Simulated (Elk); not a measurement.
# Optical conductivity and Kerr rotation of LaCr, part 2 of 2

How strongly does LaCr turn reflected light?

Elk 11.2.3 (patched build); PBE; all-electron APW+lo, Dirac cores, scalar-relativistic bands with second-variational spin-orbit coupling.

So far. Step 2 (Ground state with spin–orbit coupling): After 23 cycles the largest moment stands at 2.98 μB.

The structure was built from a prototype and need not be the compound's stable phase.

### Step 4. Optics with a broadening of 0.30 eV

The broadening stands for the lifetime of the excited states; it lowers and widens the peaks.

The input, elk.in:

```
tasks
  121
  122

xctype
  20

rgkmax
  7.0

nempty
  14

swidth
  0.011

reducebf
  0.5

epsengy
  1e-05

maxscl
  100

lmaxi
  3

spinpol
  .true.

spinorb
  .true.

cmagz
  .true.

intraband
  .true.

sppath
  './'

avec
  6.69999751869 0.00000000000 0.00000000000
  0.00000000000 6.69999751869 0.00000000000
  0.00000000000 0.00000000000 6.69999751869

atoms
  2
  'La.in'
  1
  0.5000000000 0.5000000000 0.5000000000   0.000000 0.000000 0.000000
  'Cr.in'
  1
  0.0000000000 0.0000000000 0.0000000000   0.000000 0.000000 -0.000075

ngridk
  11 11 11

wplot
  240 100 0
  0.00000 0.30000

optcomp
  1 1
  1 2
  3 3
```

On the command line:

```bash
$ OMP_NUM_THREADS=2 elk
```

What it wrote:

```text
┌─────────────────────────────────┐
│ Elk code version 11.2.3 started │
└─────────────────────────────────┘

Info(readinput): the functional depends on the density's gradient
 muffin-tin radial points multiplied by    2.00000
 (not where nrmtscf is given)

┌────────────────────┐
│ Current task : 121 │
└────────────────────┘

Info(findsymcrys): atomic basis shift (lattice) :
  0.5000000000      0.5000000000      0.5000000000
See GEOMETRY.OUT for new atomic positions

Info(dielectric):
 dielectric tensor written to EPSILON_ij.OUT
 optical conductivity written to SIGMA_ij.OUT
 plasma frequency written to PLASMA_ij.OUT
 for components
  i = 1, j = 1
  i = 1, j = 2
  i = 3, j = 3

┌────────────────────┐
│ Current task : 122 │
└────────────────────┘

Warning(chksvso): spin-orbit splittings by the second variation are low [figures from our tests cut]: local-orbitals by j (lorbdm 7 and 8, zora) mend levels alone

Info(dielectric):
 dielectric tensor written to EPSILON_ij.OUT
 optical conductivity written to SIGMA_ij.OUT
 plasma frequency written to PLASMA_ij.OUT
 for components
  i = 1, j = 1
  i = 1, j = 2

Info(moke):
 complex Kerr angle in degrees written to KERR.OUT

┌──────────────────┐
│ Elk code stopped │
└──────────────────┘
```

It took 45 s on 2 threads of Arm Neoverse V1, shared host; peak memory 0.05 GiB; 91 s of CPU time.

Intraband term included. The polar Kerr angle by photon energy; values in degrees:

| photon energy (eV) | rotation | ellipticity |
| --- | --- | --- |
| 0.0 | 0 | 0 |
| 0.2 | 0.0120 | -0.0291 |
| 0.4 | 0.0359 | -0.0655 |
| 0.6 | 0.0955 | -0.0625 |
| 0.8 | 0.107 | -0.0143 |
| 1.0 | 0.0858 | -0.00700 |
| 1.2 | 0.0954 | -0.00986 |
| 1.4 | 0.0922 | 0.0114 |
| 1.6 | 0.0656 | 0.00434 |
| 1.8 | 0.0745 | -0.0344 |
| 2.0 | 0.125 | -0.0354 |
| 2.2 | 0.147 | 0.00735 |
| 2.4 | 0.134 | 0.0413 |
| 2.6 | 0.108 | 0.0420 |
| 2.8 | 0.113 | 0.0293 |
| 3.0 | 0.140 | 0.0398 |
| 3.2 | 0.143 | 0.0780 |
| 3.4 | 0.126 | 0.102 |
| 3.6 | 0.110 | 0.120 |
| 3.8 | 0.0840 | 0.141 |
| 4.0 | 0.0556 | 0.141 |
| 4.2 | 0.0288 | 0.150 |
| 4.4 | -0.0134 | 0.146 |
| 4.6 | -0.0650 | 0.108 |
| 4.8 | -0.0619 | 0.0326 |
| 5.0 | -0.0182 | -0.00490 |
| 5.2 | 0.0430 | -0.00919 |
| 5.4 | 0.0760 | 0.0517 |
| 5.6 | 0.0398 | 0.0852 |
| 5.8 | 0.0257 | 0.0913 |
| 6.0 | -0.0140 | 0.106 |
| 6.2 | -0.0556 | 0.0691 |
| 6.4 | -0.0403 | 0.0236 |
| 6.6 | -0.0220 | 0.0226 |
| 6.8 | -0.0271 | 0.0282 |
| 7.0 | -0.0460 | 0.00767 |
| 7.2 | -0.0473 | -0.0304 |
| 7.4 | -0.0123 | -0.0769 |
| 7.6 | 0.0487 | -0.0843 |
| 7.8 | 0.109 | -0.0523 |
| 8.0 | 0.109 | 0.0172 |

Intraband term included. Table of optical conductivity by photon energy:

| photon energy (eV) | Re sigma xx (S/cm) | Im sigma xx (S/cm) | Re sigma xy (S/cm) | Im sigma xy (S/cm) | Re sigma zz (S/cm) | Im sigma zz (S/cm) |
| --- | --- | --- | --- | --- | --- | --- |
| 0.0 | 13790 | 0 | -128 | 0 | 13706 | 0 |
| 0.5 | 6628 | 3259 | -108 | -77.1 | 6598 | 3220 |
| 1.0 | 5742 | 1955 | -22.9 | -56.5 | 5742 | 1930 |
| 1.5 | 5910 | 1164 | -15.1 | -43.0 | 5893 | 1149 |
| 2.0 | 6417 | 985 | -54.4 | -47.5 | 6414 | 965 |
| 2.5 | 6856 | 1522 | -7.30 | -70.7 | 6846 | 1517 |
| 3.0 | 6950 | 2261 | -4.95 | -78.3 | 6944 | 2228 |
| 3.5 | 6766 | 3265 | 48.4 | -68.2 | 6771 | 3254 |
| 4.0 | 5938 | 3853 | 63.1 | -21.6 | 5943 | 3846 |
| 4.5 | 5277 | 4155 | 47.6 | 24.1 | 5275 | 4153 |
| 5.0 | 4879 | 4039 | -2.81 | 5.50 | 4878 | 4029 |
| 5.5 | 4398 | 4273 | 27.4 | -9.40 | 4394 | 4264 |
| 6.0 | 3857 | 4608 | 23.8 | 16.6 | 3857 | 4603 |
| 6.5 | 3058 | 4617 | 0.124 | 7.85 | 3061 | 4610 |
| 7.0 | 2238 | 4400 | -5.07 | 6.71 | 2238 | 4395 |
| 7.5 | 1760 | 3817 | -5.57 | -10.2 | 1760 | 3813 |
| 8.0 | 1482 | 3306 | 9.36 | -5.85 | 1482 | 3302 |

### Step 5. Optics with a broadening of 0.11 eV

The broadening stands for the lifetime of the excited states; it lowers and widens the peaks.

elk.in: that of step 4 with these lines changed.

```diff
@@ -14,3 +14,3 @@
 swidth
-  0.011
+  0.004
```

On the command line:

```bash
$ OMP_NUM_THREADS=2 elk
```

What it wrote:

```text
┌─────────────────────────────────┐
│ Elk code version 11.2.3 started │
└─────────────────────────────────┘

Info(readinput): the functional depends on the density's gradient
 muffin-tin radial points multiplied by    2.00000
 (not where nrmtscf is given)

┌────────────────────┐
│ Current task : 121 │
└────────────────────┘

Info(findsymcrys): atomic basis shift (lattice) :
  0.5000000000      0.5000000000      0.5000000000
See GEOMETRY.OUT for new atomic positions

Info(dielectric):
 dielectric tensor written to EPSILON_ij.OUT
 optical conductivity written to SIGMA_ij.OUT
 plasma frequency written to PLASMA_ij.OUT
 for components
  i = 1, j = 1
  i = 1, j = 2
  i = 3, j = 3

┌────────────────────┐
│ Current task : 122 │
└────────────────────┘

Warning(chksvso): spin-orbit splittings by the second variation are low [figures from our tests cut]: local-orbitals by j (lorbdm 7 and 8, zora) mend levels alone

Info(dielectric):
 dielectric tensor written to EPSILON_ij.OUT
 optical conductivity written to SIGMA_ij.OUT
 plasma frequency written to PLASMA_ij.OUT
 for components
  i = 1, j = 1
  i = 1, j = 2

Info(moke):
 complex Kerr angle in degrees written to KERR.OUT

┌──────────────────┐
│ Elk code stopped │
└──────────────────┘
```

The job ended after 45 s (2 threads; peak memory 0.05 GiB; 91 s of CPU time).

Intraband term included. Polar Kerr angle against photon energy; values in degrees:

| photon energy (eV) | rotation | ellipticity |
| --- | --- | --- |
| 0.0 | 0 | 0 |
| 0.5 | 0.152 | -0.215 |
| 1.0 | 0.0177 | 0.00400 |
| 1.5 | 0.0546 | 0.0862 |
| 2.0 | 0.183 | -0.105 |
| 2.5 | 0.0601 | 0.154 |
| 3.0 | 0.214 | 0.0101 |
| 3.5 | 0.116 | 0.152 |
| 4.0 | 0.0399 | 0.119 |
| 4.5 | -0.0755 | 0.226 |
| 5.0 | -0.0594 | -0.0391 |
| 5.5 | 0.0792 | 0.206 |
| 6.0 | -0.0551 | 0.206 |
| 6.5 | 0.0310 | 0.0434 |
| 7.0 | -0.0962 | 0.00514 |
| 7.5 | 0.0458 | -0.178 |
| 8.0 | 0.159 | 0.159 |

### Step 6. The strongest peak

The largest local extreme of the rotation above 0.5 eV, for majority spin along +z:

| broadening (eV) | energy (eV) | rotation (°) | ellipticity (°) | rotation at 1.96 eV (°) |
| --- | --- | --- | --- | --- |
| 0.30 | 2.18 | 0.147 | 0.002 | 0.115 |
| 0.11 | 7.86 | 0.321 | -0.056 | 0.153 |

### Step 7. Results

- net spin moment: 3.03 μB a cell
- strongest peak above 0.5 eV: 0.15° at 2.2 eV
- rotation at 1.96 eV: 0.12°

**Reading.** Above 0.5 eV the rotation peaks at 2.18 eV, with 0.15° for majority spin along +z at a broadening of 0.30 eV. The run's majority spin points along +z; the magnetisation points the other way, and the angle changes sign with it. The intraband term is included. Which peak is strongest changes with the broadening. These are independent-particle spectra on a 11×11×11 mesh, not shown converged.

[Logs and program files are shortened in this print: banners, set-up blocks, solver, clock and traceback lines can be left out without a mark of their own.]

[Logs are printed without paths, hosts, clocks, repeated set-up lines and the standing remarks that a program may print on its own settings, such as how far it seeks lower states.]

[Hosts, paths, dates, database ids (printed as entryN), source tags and the programs' standing remarks are cut or masked in the printed files.]

[Where a cell is said to come from a database of computed structures, the database is the Materials Project.]
